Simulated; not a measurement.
# Cs3Li2Cl5 (Imm2):Li_i (6-fold void), thermodynamic levels from a 60-atom cell

Aim: at which Fermi levels does Li_i (6-fold void) in Cs3Li2Cl5 (Imm2) change its charge? The model is a cell of 60 host atoms with 1 Li put in.

Main program and level: unnamed code; place-levels on HSE06 runs: charge-transition levels and formation energies with image-charge correction and potential alignment at the atomic sites.

In doubt: a hybrid run on one k-point (in some of the runs), which bears on gaps, levels and energies.

## Step 1: The structure

The cell holds 61 atoms: 18 Cs, 13 Li and 30 Cl. Cell: a = 12.405 Å, b = 11.479 Å, c = 12.396 Å, α = 103.4°, β = 99.6°, γ = 90.0°. It derives from Cs3Li2Cl5 (space group Imm2). Nearest the centre at fractional (0.860, 0.856, 0.669): Li61 at 0.05 Å, Li15 at 2.43 Å, Cl19 at 2.43 Å, Li55 at 2.44 Å, Cl59 at 2.44 Å, Cl58 at 2.48 Å, Cs51 at 2.48 Å, Cl16 at 3.26 Å.

Structure file:

```xyz
61
Lattice="-7.2628 0.0000 10.0567 -9.3060 0.0000 -6.7205 3.5370 -11.8804 0.0040" Properties=species:S:1:pos:R:3 pbc="T T T"
Cs   -0.5111   -8.9542    0.8760
Cs   -4.0480   -2.9263    0.8720
Cs   -6.3874    0.0000   -0.8176
Li   -0.4186   -5.1292    0.9428
Li   -1.5346   -6.7512   -2.4135
Cl    0.3299   -6.1788   -1.0669
Cl   -0.5485   -2.8159    0.8488
Cl   -3.2070   -5.7016   -1.0709
Cl   -1.6645   -9.0646   -2.5074
Cl   -2.8568    0.0000   -0.8183
Cs   -5.1641   -8.9542   -2.4842
Cs   -8.7010   -2.9263   -2.4882
Cs  -11.0404    0.0000   -4.1779
Li   -5.0716   -5.1292   -2.4175
Li   -6.1876   -6.7512   -5.7737
Cl   -4.3231   -6.1788   -4.4272
Cl   -5.2015   -2.8159   -2.5114
Cl   -7.8600   -5.7016   -4.4312
Cl   -6.3175   -9.0646   -5.8676
Cl   -7.5098    0.0000   -4.1785
Cs   -2.9320   -8.9542    4.2282
Cs   -6.4690   -2.9263    4.2242
Cs   -8.8084    0.0000    2.5346
Li   -2.8395   -5.1292    4.2950
Li   -3.9555   -6.7512    0.9388
Cl   -2.0910   -6.1788    2.2853
Cl   -2.9694   -2.8159    4.2010
Cl   -5.6280   -5.7016    2.2813
Cl   -4.0854   -9.0646    0.8448
Cl   -5.2777    0.0000    2.5340
Cs   -7.5850   -8.9542    0.8680
Cs  -11.1220   -2.9263    0.8640
Cs  -13.4614    0.0000   -0.8256
Li   -7.4925   -5.1292    0.9348
Li   -8.6085   -6.7512   -2.4215
Cl   -6.7440   -6.1788   -1.0749
Cl   -7.6224   -2.8159    0.8408
Cl  -10.2810   -5.7016   -1.0789
Cl   -8.7384   -9.0646   -2.5154
Cl   -9.9307    0.0000   -0.8263
Cs   -5.3529   -8.9542    7.5805
Cs   -8.8899   -2.9263    7.5765
Cs  -11.2293    0.0000    5.8868
Li   -5.2604   -5.1292    7.6472
Li   -6.3765   -6.7512    4.2910
Cl   -4.5119   -6.1788    5.6375
Cl   -5.3904   -2.8159    7.5533
Cl   -8.0489   -5.7016    5.6335
Cl   -6.5064   -9.0646    4.1970
Cl   -7.6986    0.0000    5.8862
Cs  -10.0059   -8.9542    4.2202
Cs  -13.5429   -2.9263    4.2162
Cs  -15.8823    0.0000    2.5266
Li   -9.9134   -5.1292    4.2870
Li  -11.0295   -6.7512    0.9308
Cl   -9.1649   -6.1788    2.2773
Cl  -10.0433   -2.8159    4.1930
Cl  -12.7019   -5.7016    2.2733
Cl  -11.1594   -9.0646    0.8368
Cl  -12.3516    0.0000    2.5260
Li  -11.8405   -7.8973    2.9158
```

The host's dielectric constants go in as inputs: (2.85, 2.83, 2.85) for the electrons alone, principal values (7.09, 7.39, 8.56) with the ions, from a response run on this crystal (DFPT, PBEsol) at that run's own cell.

The cell's shortest repeat is 11.5 Å.

## Step 2: Charge states

Levels follow from differences of total energies between charge states, each relaxed by itself.

Each atom starts 0.05 Å or so off its site in a random direction. Forces are taken at one point at (¼, ¼, ¼). The cell holds 1 electron more than the neutral one, with a uniform background that keeps it neutral on the whole.

One state's input; the others differ in charge, spin, start and seed, and in occupations where the table says so.

Contents of qm1.relax/input.yaml:

```yaml
crystal:
  lattice:
    - [-2.42093695, 0.0, 3.35222453]
    - [-4.65299337, 0.0, -3.36022565]
    - [3.53696516, -11.88043227, 0.00400056]
  atoms:
    - { symbol: Cs, position: [0.620955, 0.359674, 0.75369] }
    - { symbol: Cs, position: [0.867265, 0.605983, 0.24631] }
    - { symbol: Cs, position: [0.744069, 0.985623, 0.0] }
    - { symbol: Li, position: [0.459968, 0.17882, 0.431735] }
    - { symbol: Li, position: [0.028233, 0.747085, 0.568265] }
    - { symbol: Cl, position: [0.004146, 0.322275, 0.520085] }
    - { symbol: Cl, position: [0.362584, 0.109395, 0.237018] }
    - { symbol: Cl, position: [0.484061, 0.80219, 0.479915] }
    - { symbol: Cl, position: [0.125566, 0.872377, 0.762982] }
    - { symbol: Cl, position: [0.24405, 0.486984, 0.0] }
  supercell: [3, 2, 1]
  defects:
    - { interstitial: { symbol: Li, position: [0.860163, 0.853691, 0.664728] } }
total_charge: -1
basis:
  ecutwfc: 420
  xc_grid: 2
hamiltonian:
  xc: pbesol
kpoints:
  mp_grid: { grid: [1, 1, 1], shift: [0.25, 0.25, 0.25] }
scf:
  occupations: { method: fixed }
  max_iter: 100
output:
  forces: true
  charged_corrections:
    epsilon: [2.85, 2.83, 2.85]
    static_epsilon: [[8.16, 0.0, 0.56], [0.0, 7.09, 0.0], [0.56, 0.0, 7.79]]
    defect_position: [0.860145, 0.856326, 0.66885]
relax:
  f_tol: 0.02
  max_steps: 60
  random_displacement: { amplitude: 0.05, seed: 9940 }
checkpoint:
  write: "../qm1.relax.run"
  compress: false
  write_wavefunctions: true
  write_every: 100000
```

Started as:

```sh
$ dft run input.yaml --threads 8 --pin off --max-ram 17899MiB --backend cpu --events-out ev --progress --plain --runs-dir out
```

Exact exchange opens the gap and lessens the self-interaction that spreads bound carriers; this run is a single point that starts from the saved hybrid relaxation.

The run of this state that the levels use, under HSE06:

Contents of qm1.hybq/input.yaml:

```yaml
crystal:
  checkpoint: "../qm1.hrelax.run"
  host: checkpoint
total_charge: -1
basis:
  ecutwfc: 420
  xc_grid: 2
hamiltonian:
  xc: hse06
kpoints:
  mp_grid: { grid: [1, 1, 1], shift: [0.25, 0.25, 0.25] }
scf:
  occupations: { method: fixed }
  max_iter: 100
output:
  forces: true
  charged_corrections:
    epsilon: [2.85, 2.83, 2.85]
    static_epsilon: [[8.16, 0.0, 0.56], [0.0, 7.09, 0.0], [0.56, 0.0, 7.79]]
    defect_position: [0.860145, 0.856326, 0.66885]
  eigenvalues: true
  eigenstates: { localisation: true }
  populations: true
checkpoint:
  read: "../qm1.hrelax.run"
  write: "../qm1.hybq.run"
  compress: false
  write_wavefunctions: false
  write_every: 100000
```

Relaxations under PBEsol at one point at (¼, ¼, ¼); times on 8 threads of Arm Neoverse V2, shared host:

```tsv
charge	moment (μB)	occupations	outcome	steps	largest displacement against the far atoms (Å)	time
−1	0	fixed	converged	25	1.13	4.2 min
0	1	fixed	converged	12	0.78	4.6 min
+1	0	fixed	converged	12	0.46	1.8 min
```

Relaxations under HSE06 at the zone centre alone; times on 8 threads of Arm Neoverse V2, shared host:

```tsv
charge	moment (μB)	occupations	outcome	steps	largest displacement against the far atoms (Å)	time
−1	0	fixed	converged	5	1.11	7.1 min
0	1	fixed	converged	4	0.71	11 min
+1	0	fixed	converged	9	0.56	11 min
```

Single points under HSE06 at one point at (¼, ¼, ¼); times on 8 threads of Arm Neoverse V2, shared host:

```tsv
charge	moment (μB)	occupations	outcome	time
−1	0	fixed	converged	4.3 min
0	1	fixed	converged	8.5 min
+1	0	fixed	converged	3.6 min
```

Distances (Å) from Li61 to the nearest atoms after relaxation with HSE06:

```tsv
charge	moment (μB)	1.	2.	3.	4.	5.	6.
−1	0	Cl 2.32	Cl 2.33	Li 2.58	Cl 2.59	Li 2.70	Li 3.02
0	1	Cl 2.31	Cl 2.32	Cl 2.42	Li 2.73	Li 2.74	Cs 3.42
+1	0	Cl 2.20	Cl 2.20	Cl 2.23	Li 2.67	Li 2.67	Cs 3.30
```

## Step 3: Placing the levels, HSE06

A charged cell interacts with its images and the background, and its potential has another zero than the host's. place-levels removes the first by a point-charge model, screened by the static dielectric constant since the ions have relaxed around the charge, and the second by comparing potentials at atoms far from the defect.

The host is a run of the defect-free crystal in the same cutoffs, grids and k-points, so that basis and sampling errors cancel in part in the differences. The host is run in a cell of 10 atoms on a matching mesh. Its band edges are searched through the zone by a band path, so the gap is smaller than, or equal to, that on the mesh. Chemical potentials are energies per atom of Li (bcc), run with the same functional and cutoff.

Contents of levels.hybq.yaml:

```yaml
host:
  run: host.hybq.run
states: [qm1.hybq.run, q0_M1.hybq.run, qp1.hybq.run]
geometry_from:
  qm1.hybq.run: qm1.hrelax.run
  q0_M1.hybq.run: q0_M1.hrelax.run
  qp1.hybq.run: qp1.hrelax.run
  host.hybq.run: host.hrelax.run
chemical_potentials:
  Li:
    energy: -204.740814
    dataset: "<sha256 of the dataset>"
```

Started as:

```sh
$ dft place-levels levels.hybq.yaml -- --threads 8 --pin off --max-ram 17899MiB
```

Numbers of over 12 decimals in the logs are rounded to 6 here.

Output:

```text
[... repeated set-up lines and file paths are left out, and long positions are rounded to six places ...]
(+1/0) 6.347 eV above the valence edge, 0.425 eV under the conduction edge
(0/-1) 6.839 eV above the valence edge, in the conduction band
formation energy of charge +1: -4.126 eV with the Fermi level at the valence edge
formation energy of charge 0: +2.221 eV with the Fermi level at the valence edge
formation energy of charge -1: +9.060 eV with the Fermi level at the valence edge
  edges by hse06, gap 6.772 eV; the host is sampled to repeats of 16.90 Å
  the defect's cells are sampled to repeats of 16.90 Å, like sampling
  charge +1: -137353.1942 eV with its correction of +0.293 eV, at epsilon [[8.16, 0, 0.56], [0, 7.09, 0], [0.56, 0, 7.79]], aligned at sites: +0.0694 eV, mean over 28 atomic sites at or beyond 5.74 Å from the defect at [0.8601, 0.8563, 0.6688], with +0.000000 [...]
  charge 0: +0.000 eV for its dipole among its images, +0.000 omitted
  charge -1: -137336.8102 eV with its correction of +0.165 eV, at epsilon [[8.16, 0, 0.56], [0, 7.09, 0], [0.56, 0, 7.79]], aligned at sites: +0.0578 eV, mean over 28 atomic sites at or beyond 5.74 Å from the defect at [0.8601, 0.8563, 0.6688], with +0.007874 [...]
  of the host: (host) hybrid's levels can ripple along a path where its exchange mesh is coarse, and an extremum then takes the crest, of which none of its warnings tells: converge the edges in the exchange mesh (kpoints.mp_grid)
  of states[2] (qp1.hybq.run): how wide its charge is, is not read beside other atoms or cores, and a band state would take no correction. [...]
  of states[1] (q0_M1.hybq.run): its alignment with the host at atomic sites is doubtful: the mean over the far sites moves by -0.0679 eV from their farther parts to their nearer, more than 0.05 eV. [...]
  of states[0] (qm1.hybq.run): how wide its charge is, is not read beside other atoms or cores, and a band state would take no correction. [...]
```

It took 0.17 s on 8 threads of Arm Neoverse V2, shared host.

Levels between the charges placed, in eV above the valence top:

```tsv
	gap (eV)	(+1/0)	(0/−1)
HSE06	6.77	6.35	6.84
```

Corrections by state:

```tsv
charge	moment (μB)	image terms and alignment (eV)	band filling (eV)	ε used	over the lowest of its charge, as the program ranks them, band filling apart (eV)
+1	0.0	0.293	-	principal values (7.09, 7.39, 8.56)	0.000
0	1.0	0.000	-	-	0.000
−1	0.0	0.165	-	principal values (7.09, 7.39, 8.56)	0.000
```

From the program's caveats on the states, each cut to its opening words:

- charge +1, −1: how wide its charge is, is not read beside other atoms or cores, and a band state would take no correction
- charge +1, 0 (1 μB): its displacements don't fall off away from the defect: farther atoms stand 0.059 Å off the host's places
- charge 0 (1 μB): its alignment with the host at atomic sites is doubtful: the mean over the far sites moves by -0.0679 eV from their farther parts to their nearer, more than [...]
- charge 0 (1 μB): flagged: stability check not made
- charge −1: its alignment with the host at atomic sites is doubtful: the mean over the far sites moves by -0.0962 eV from their farther parts to their nearer, more than [...]
- charge −1: the host's ions (past the first shell or, of a walk that freed a part, those that it held) aren't shown at rest: they stand up to 1.101 Å off their sites, 4.60 [...]
- charge −1: the far atoms show a dipole or second moment of the defect's charge, for which the correction takes or leaves out 0.15 eV: further moments aren't read, and the [...]
- charge −1: its sublattices stand up to 0.1643 Å off the host's, which by the two runs' forces adds about -0.03 eV to its energy against the host's, and moves the band [...]

Chemical potentials of the elements' reference phases, run alike. Formation energy by charge state (elemental references; gap 6.77 eV):

```tsv
charge	at valence top (eV)	at conduction bottom (eV)	correction included (eV)
+1	-4.13	2.65	0.29
0	2.22	2.22	0.00
−1	9.06	2.29	0.17
```

| Fermi level (eV) | lowest formation energy (eV) |
| --- | --- |
| 0.00 | -4.13 |
| 0.62 | -3.51 |
| 1.23 | -2.90 |
| 1.85 | -2.28 |
| 2.46 | -1.67 |
| 3.08 | -1.05 |
| 3.70 | -0.43 |
| 4.31 | 0.19 |
| 4.93 | 0.80 |
| 5.54 | 1.42 |
| 6.16 | 2.03 |
| 6.77 | 2.22 |

The lowest state changes at 6.35 eV (+1/0) above the valence top. The formation energy turns negative for some Fermi levels (elemental references), which would push the Fermi level away from there.

## Step 4: Summary of results

```
gap of the host                                                             : 6.77 eV (HSE06)
level (plus 1/0)                                                            : 6.35 eV above the valence top
level (0/minus 1)                                                           : 6.84 eV above the valence top, past the conduction bottom
lowest of the charges placed, just above the valence top (0.02 eV)          : +1
lowest of the charges placed, just below the conduction bottom (0.02 eV)    : 0
lowest formation energy at mid-gap of the charges run, elemental references : -0.74 eV
```

Of the charges placed (−1, 0 and +1), the lowest changes at 6.35 eV (+1/0) above the valence top, in a gap of 6.77 eV. (0/−1) lies 0.07 eV from a band edge, less than the doubt on such levels. Charges above +1 were not placed, so these runs say nothing of levels that involve them. States placed: +1 at 0 μB; 0 at 1 μB; −1 at 0 μB. Other spin states or structures, where not listed, weren't placed. The program doubts the alignment of potentials for at least one state, a sign that the cell is small. Limits: one k-point off the zone centre stands for the whole zone; where a gas molecule sets a chemical potential or the host's formation energy, its binding is uncorrected; spin–orbit coupling, which can matter with heavy atoms, is left out; force components of up to 0.11 eV/Å remain in a run at the final settings.

[Logs are printed without paths, hosts, clocks, repeated set-up lines and the standing remarks that a program may print on its own settings, such as how far it seeks lower states.]

[Hosts, paths, dates, database ids (printed as entryN), source tags and the programs' standing remarks are cut or masked in the printed files.]

[Where a table of states has a column of steps, it counts the stored structures, which are thinned; the runs took as many ionic steps or more.]

[A defect's name tells the site on which it was built; relaxed atoms can leave that site.]

[For some hosts the program warned that the k-mesh of the response run may be too coarse for force constants and the static dielectric constant; such warnings are not shown here.]
